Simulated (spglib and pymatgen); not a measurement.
Simulated powder pattern, Fe Kα, λ = 1.93735 Å (kinematic, ideal powder, no thermal factors, no anomalous dispersion; the 14 strongest lines at most, above 1 %, up to 2θ = 90°):

| 2θ (°) | I/Imax (%) |
|---|---|
| 29.19 | 1.4 |
| 41.75 | 100 |
| 60.52 | 17 |
| 76.22 | 36 |

Task: To which candidate does the pattern belong?
(A) NdSe, Fm-3m (No. 225), a = b = c = 5.9739 Å, α = β = γ = 90.00°
(B) CdO, Fm-3m (No. 225), a = b = c = 4.7220 Å, α = β = γ = 90.00°
(C) NdMg, Pm-3m (No. 221), a = b = c = 3.8915 Å, α = β = γ = 90.00°
(D) NdCd, Pm-3m (No. 221), a = b = c = 3.8446 Å, α = β = γ = 90.00°

Result: D, NdCd, Pm-3m (No. 221), a = b = c = 3.8446 Å, α = β = γ = 90.00°

Other candidates: NdMg, DFT-relaxed, Materials Project mp-1327; CdO, DFT-relaxed, Materials Project mp-1132; NdSe, DFT-relaxed, Materials Project mp-1453.

Coordinates from mp-1059 of the Materials Project (computed, not measured). (spglib and pymatgen; tolerance 0.01 Å.)
